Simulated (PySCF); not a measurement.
Mean polarisability (bohr³) of eight boron compounds: PBE beside M06-2X, computed with PySCF for isolated molecules in the bases named; differences from unrounded values. The eight are the first of their class met in an unordered collection, after screening for sound electronic states; none was chosen by its value. Each molecule has one DFT geometry for both levels.

```tsv
molecule	basis	M06-2X	PBE	difference
C2H6BNO, SMILES C1CB(O1)N	def2-TZVP	46.2	48.7	2.6
C2H5BFNO, SMILES NB1OC[C@@H]1F	def2-TZVP	45.9	48.7	2.8
C₅H₇BO, SMILES C#CB1OC[C@@H]1C	def2-TZVP	70.8	75.2	4.3
C₂H₃BO₃, SMILES O=C1COB1O	def2-TZVP	42.7	45.4	2.8
C₃H₄BNO₂, SMILES O=C1CB(O)C=N1	def2-TZVP	56.5	60.0	3.5
C₂H₅BO₃, SMILES CB(O)C(=O)O	def2-TZVP	46.2	49.6	3.4
C₄H₄BNO, SMILES C(#C)[C@@H]1N=CB1O	def2-TZVP	64.5	68.4	3.9
C3H9BFN, SMILES CCNB(C)F	def2-TZVP	58.6	62.1	3.6
```

PBE lies below M06-2X in 0 and above it in 8 of the eight; the mean signed difference is 3.4 and the largest 4.3 bohr³.
